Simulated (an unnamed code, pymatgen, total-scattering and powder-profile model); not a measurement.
**Which form of Li₂ScBr₄?**

Simulated with pymatgen: kinematic powder X-ray diffraction, neutral independent atoms without anomalous dispersion, Lorentz-polarisation factor of an unpolarised beam without monochromator; isotropic B of 0.86 Å² (Br), 1.1 Å² (Sc) and 1.3 Å² (Li).

Reference patterns for Mo Kα1 X-rays, λ = 0.7093 Å (the strongest 16 lines at most, each phase's strongest in the range = 100):

A. Li2ScBr4: P-42m, a = 5.927 Å, c = 6.188 Å, 7 atoms in the cell, 2.89 g/cm³.

| 2θ (°) | d (Å) | I | hkl |
| --- | --- | --- | --- |
| 6.86 | 5.9274 | 3.6 | 100 |
| 9.51 | 4.2806 | 3.2 | 101 |
| 11.73 | 3.4703 | 100.0 | 111 |
| 13.16 | 3.0942 | 12.2 | 002 |
| 13.74 | 2.9637 | 22.4 | 200 |
| 15.25 | 2.6730 | 1.5 | 201 |
| 16.38 | 2.4894 | 1.2 | 112 |
| 16.74 | 2.4367 | 1.4 | 211 |

B. Li2ScBr4: R-3m, a = 4.043 Å, c = 43.891 Å, 21 atoms in the cell, 3.04 g/cm³.

d 14.630 Å (16, 003), d 7.315 Å (35, 006), d 4.877 Å (3.4, 009), d 3.658 Å (31, 0 0 12), d 3.490 Å (3.2, 101), d 3.335 Å (88, 104), d 3.252 Å (2.3, 015), d 2.951 Å (100, 018), d 2.737 Å (2.0, 1 0 10), d 2.632 Å (2.3, 0 1 11), d 2.438 Å (3.5, 0 0 18)

C. Li2ScBr4: I4/mmm, a = 5.464 Å, c = 11.414 Å, 14 atoms in the cell, 3.69 g/cm³.

| 2θ (°) | d (Å) | I | hkl |
| --- | --- | --- | --- |
| 7.13 | 5.7070 | 1.8 | 002 |
| 8.25 | 4.9286 | 11.6 | 101 |
| 10.53 | 3.8638 | 1.3 | 110 |
| 12.73 | 3.1995 | 100.0 | 112 |
| 14.28 | 2.8535 | 35.9 | 004 |
| 14.92 | 2.7321 | 64.8 | 200 |

D. Li2ScBr4: I-4, a = 6.202 Å, c = 11.470 Å, 14 atoms in the cell, 2.85 g/cm³.

d 5.735 Å (2.4, 002), d 5.456 Å (4.3, 101), d 4.386 Å (1.6, 110), d 3.484 Å (100, 112), d 3.255 Å (1.9, 103), d 3.101 Å (24, 200), d 2.868 Å (10, 004), d 2.696 Å (3.5, 211)

All phases are invented structures, not known compounds.

Simulated profile: kinematic lines, pseudo-Voigt shape with a Gaussian part from the instrument and a Lorentzian part 0.9λ/(D cos θ) + 4ε tan θ from the sample; no absorption or asymmetry.

The scan: Cu Kα1 X-rays, λ = 1.5406 Å; 5° to 45° in steps of 0.013°; instrument width H² = U tan²θ + V tan θ + W with U = 0.00819, V = -0.00378, W = 0.00521 deg²; strongest peak 30000 counts, Poisson noise, background 0.5 % of it at low angle. Picked peaks:

```csv
2θ (°),height
14.933,4.1
20.736,3.6
21.184,1.0
25.650,100.0
28.830,11.7
30.131,20.9
32.613,0.9
33.499,1.4
33.791,0.9
36.050,1.1
36.855,1.3
42.188,26.6
43.131,12.7
```

**Question.** Which of the listed phases is the sample?

A (Li2ScBr4, P-42m): its lines 100 (d = 5.927 Å) at 14.93°, 101 (d = 4.281 Å) at 20.74°, 202 (d = 2.140 Å) at 42.19° and 220 (d = 2.096 Å) at 43.13° stand free of the others.

The sample is form A alone (crystallites of 200 nm and microstrain 0.0005).

Measured cost of this study's runs, whether or not they are used above (Li2ScBr4), all on 4 threads of Intel Xeon 6975P-C (Granite Rapids), shared host:

| program | run | level | atoms | k-mesh | cutoff | runs | wall time |
| --- | --- | --- | --- | --- | --- | --- | --- |
| pymatgen | X-ray powder pattern | – | – | – | – | 4 | 0.96 to 1 s each |
| unnamed code | cell relaxation | PBE | 7 | 5×5×4 | 420 eV | 1 | 12 s |
| unnamed code | cell relaxation | PBE | 7 | 7×7×7 | 420 eV | 2 | 8.5 to 31 s each |
| unnamed code | cell relaxation | PBE | 7 | 6×6×6 | 420 eV | 1 | 17 s |

[Logs are printed without paths, hosts, clocks, repeated set-up lines and the standing remarks that a program may print on its own settings, such as how far it seeks lower states.]

[A formula made up here can match a known compound.]
